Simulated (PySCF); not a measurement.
Gas-phase reaction: SiH3I + 2 SiI4 ⇌ 3 SiHI3

Energies from PySCF, thermal terms from the rigid-rotor harmonic-oscillator model, ideal gas at 1 bar. † marks an energy on the PBE0/def2-TZVP geometry and frequencies. MP2 freezes the core. All species are closed-shell singlets. I: scalar-relativistic def2 core potential, no spin-orbit coupling. MP2 isn't extrapolated to the basis-set limit; its ΔH°(298 K) is 0.1 kJ in def2-SVP and 3.7 kJ in def2-TZVPP. The harmonic model lacks anharmonicity and excited electronic states, which grow with temperature; levels with a mode under 35 cm⁻¹ are left out. Soft modes under 120 cm⁻¹ make the harmonic entropy rough for SiI4, SiHI3.

ΔH° and ΔS° at 298 K: BLYP/def2-TZVP† -16 kJ, 28 J/K; MP2/def2-SVP† 0 kJ, 28 J/K; r2SCAN/def2-TZVP† -12 kJ, 28 J/K; ωB97M-V/def2-TZVP† -6 kJ, 28 J/K; ωB97X-V/def2-TZVP† -8 kJ, 28 J/K.

Problem. With the heat capacities included, give log10 K (1 bar) at 500, 600, 1000, 1200, 1400 K from BLYP/def2-TZVP†, MP2/def2-SVP†, r2SCAN/def2-TZVP†, ωB97M-V/def2-TZVP†, ωB97X-V/def2-TZVP†.

Solution. 
```json
[
 {"T (K)": "500", "BLYP/def2-TZVP†": "3.1", "MP2/def2-SVP†": "1.4", "r2SCAN/def2-TZVP†": "2.7", "ωB97M-V/def2-TZVP†": "2.1", "ωB97X-V/def2-TZVP†": "2.3"},
 {"T (K)": "600", "BLYP/def2-TZVP†": "2.8", "MP2/def2-SVP†": "1.4", "r2SCAN/def2-TZVP†": "2.5", "ωB97M-V/def2-TZVP†": "2.0", "ωB97X-V/def2-TZVP†": "2.1"},
 {"T (K)": "1000", "BLYP/def2-TZVP†": "2.2", "MP2/def2-SVP†": "1.4", "r2SCAN/def2-TZVP†": "2.0", "ωB97M-V/def2-TZVP†": "1.7", "ωB97X-V/def2-TZVP†": "1.8"},
 {"T (K)": "1200", "BLYP/def2-TZVP†": "2.1", "MP2/def2-SVP†": "1.4", "r2SCAN/def2-TZVP†": "1.9", "ωB97M-V/def2-TZVP†": "1.7", "ωB97X-V/def2-TZVP†": "1.8"},
 {"T (K)": "1400", "BLYP/def2-TZVP†": "2.0", "MP2/def2-SVP†": "1.4", "r2SCAN/def2-TZVP†": "1.8", "ωB97M-V/def2-TZVP†": "1.6", "ωB97X-V/def2-TZVP†": "1.7"}
]
```
